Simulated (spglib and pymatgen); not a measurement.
HoGaCo: a form to analyse

Consider the following.

```
HoGaCo
1.0
    6.98506     0.00000     0.00000
    0.00000     4.37018     0.00000
    0.00000     0.00000     6.73565
Ho Ga Co
4 4 4
Direct
  0.02407   0.25000   0.30418
  0.97593   0.75000   0.69582
  0.47593   0.75000   0.80418
  0.52407   0.25000   0.19582
  0.19529   0.25000   0.89126
  0.80471   0.75000   0.10874
  0.30471   0.75000   0.39126
  0.69529   0.25000   0.60874
  0.84991   0.25000   0.93730
  0.15009   0.75000   0.06270
  0.65009   0.75000   0.43730
  0.34991   0.25000   0.56270
```

**Question.** Find the space group, the conventional cell and the occupied Wyckoff positions.

**Answer.** Orthorhombic, point group mmm, Pearson symbol oP12; the primitive cell holds 12 atoms. Sites, in one of the equivalent choices of origin:

Space group Pnma (No. 62); a = 6.9851 Å, b = 4.3702 Å, c = 6.7357 Å, α = β = γ = 90.00°

```
atom  site  symmetry       x       y       z
----  ----  --------  ------  ------  ------
Ho      4c       .m.  0.0241  0.2500  0.3042
Ga      4c       .m.  0.1953  0.2500  0.8913
Co      4c       .m.  0.1501  0.7500  0.0627
```

The structure is the DFT-relaxed one (GGA, GGA+U or r2SCAN) of Materials Project entry mp-1103576. Worked out with spglib and pymatgen to 0.01 Å.
